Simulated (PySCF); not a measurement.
Cl2GeH, SMILES [Cl][GeH][Cl] (connectivity only; charge and spin as stated), charge +1, multiplicity 1. The structure is a stationary point at PBE-D3(BJ)/def2-TZVP. The multiplicity is an assumed one; other spin states were not compared. The isomer is the one that the SMILES or the coordinates give; other isomers of the formula were not compared.

Calculation: PBE-D3(BJ)/def2-TZVP in PySCF 2.14.0.

Harmonic wavenumbers (cm⁻¹): 148, 427, 464, 521, 646, 2130. Rotational constants (GHz): 11.25, 2.277, 1.894; symmetry number 2.

Task: Work out the zero-point energy and the ideal-gas rigid-rotor harmonic-oscillator thermochemistry at 298.15 K and 1 atm.

Result: ZPE = ½ Σ hcν = ½ × 4336 cm⁻¹ = 25.94 kJ/mol. H − E(el) = 39.86 kJ/mol. Entropy in J/(mol K): translation 170.77, rotation 104.26, vibration 22.18, total 297.21. G − E(el) = -48.75 kJ/mol. Cp = 61.68 J/(mol K). Modes under 150 cm⁻¹ make the vibrational entropy uncertain.
